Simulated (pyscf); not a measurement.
Thermochemistry of product channels of H₃C–Al(F)–F on the singlet surface, in eV, from ωB97M-D3(BJ)/def2-TZVP energies (ideal gas, 1 atm, RRHO with modes under 100 cm⁻¹ raised to 100, one conformer, R ln 2 for rigid chiral ones). Structures and frequencies: ωB97X-D3(BJ)/def2-SVP in PySCF.

```
products                                        ΔE  ΔH(298 K)  ΔG(298 K)   ΔG(600 K)
--------------------------------------  ----------  ---------  ---------  ----------
fluoromethane (H₃C–F) + F–Al [singlet]       +3.34      +3.36      +2.98       +2.62
:HC–Al(F)–F [singlet] + hydrogen (H₂)   (withheld)      +5.24      +4.87       +4.47
F–CH₂–AlH–F                             (withheld)      +3.09      +3.11  (withheld)
```

Task: Some entries are withheld; supply them.

Result: 
- :HC–Al(F)–F [singlet] + hydrogen (H₂), ΔE: +5.57
- F–CH₂–AlH–F, ΔE: +3.17
- F–CH₂–AlH–F, ΔG(600 K): +3.13

These are energies of the channels, which say nothing of barriers. :HC–Al(F)–F [singlet] is an excited spin state, 1.00 eV over the triplet at ωB97X-D3(BJ). A restricted singlet here is unstable towards spin polarisation, as is usual where a triplet lies low; its energy is less safe.
